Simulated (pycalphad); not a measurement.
CALPHAD calculation (pycalphad, COST 507 light-alloy database (1999)), 1 atm. The database dates from 1999; later assessments differ in places, in temperatures and in the compounds included. Kinetics are ignored, which matters at the lower temperatures.

Problem. How does the equilibrium phase assembly of Fe-63.75Al (at.%) change on cooling from 2500 K to 500 K?

Solution. 
```csv
T (K),phases above,phases below
1471.5,liquid,AL5FE4 + liquid
1429.9,AL5FE4 + liquid,AL5FE2 + AL5FE4
1428.2,AL5FE2 + AL5FE4,AL2FE + AL5FE4
1368.2,AL2FE + AL5FE4,AL2FE + ordered bcc (B2)
```
Changes were sought between steps of 50 K, so a narrower field can be missed.

Database names, with the compositions (at.%) that they take in these runs: AL5FE4: Al 61 Fe 38; AL2FE: Al 67 Fe 33.
